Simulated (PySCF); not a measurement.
Gas-phase reaction: SiHCl + 2 H → SiH3Cl

Energies from PySCF (xtb for GFN2), thermal terms from the rigid-rotor harmonic-oscillator model, ideal gas at 1 bar. † marks an energy on the PBE0/def2-TZVP geometry and frequencies; other levels use their own. CCSD(T) freezes the core. Open shells (unrestricted): H (multiplicity 2); the rest are closed-shell singlets. GFN2 has no spin-polarisation term. SiHCl: computed as isolated molecules; such fragments, hydroxides, amides, oligomers or adducts are transient or little studied in the gas. CCSD(T) isn't extrapolated to the basis-set limit; its ΔH°(298 K) is -606.1 kJ in def2-SVP and -627.6 kJ in def2-TZVPP. The harmonic model lacks anharmonicity and excited electronic states, which grow with temperature; levels with a mode under 35 cm⁻¹ are left out.

ΔH° and ΔS° at 298 K: BLYP/def2-TZVP† -604 kJ, -230 J/K; CCSD(T)/def2-TZVPP† -628 kJ, -230 J/K; GFN2-xTB -737 kJ, -228 J/K.

Question: With the heat capacities included, give log10 K (1 bar) at 500, 600, 1200, 1400, 2500 K from BLYP/def2-TZVP†, CCSD(T)/def2-TZVPP†, GFN2-xTB.

Answer: 
```csv
T (K),BLYP/def2-TZVP†,CCSD(T)/def2-TZVPP†,GFN2-xTB
500,50.9,53.4,64.9
600,40.3,42.4,52.0
1200,13.6,14.6,19.6
1400,9.8,10.7,14.9
2500,-0.3,0.2,2.7
```
